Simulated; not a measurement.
**GePt structure problem**

The cell below is in an arbitrary setting: basis, origin, orientation and order of atoms are not standard.

```
GePt
1.0
   -2.58137     0.00000    -2.58137
    0.00000     2.58137    -2.58137
    0.00000    -2.58137    -2.58137
Ge Pt
1 1
Direct
  0.29994   0.46665   0.70129
  0.29994   0.96665   0.20129
```

### Question
Reduce this cell to its standard setting and name the space group.

### Answer
Cubic, point group m-3m, Pearson symbol cF8, rock salt structure; the primitive cell holds 2 atoms. Sites, in one of the equivalent choices of origin:

Space group Fm-3m (No. 225); a = 5.1627 Å, b = 5.1627 Å, c = 5.1627 Å, α = 90.00°, β = 90.00°, γ = 90.00°

```csv
atom,site,symmetry,x,y,z
Ge,4a,m-3m,0.0000,0.0000,0.0000
Pt,4b,m-3m,0.5000,0.5000,0.5000
```

Relaxed structure: r2SCAN, not spin-polarised, no dispersion term. This is a model phase: the elements were set into a structure type, and it need not exist. (spglib and pymatgen; tolerance 0.01 Å.)
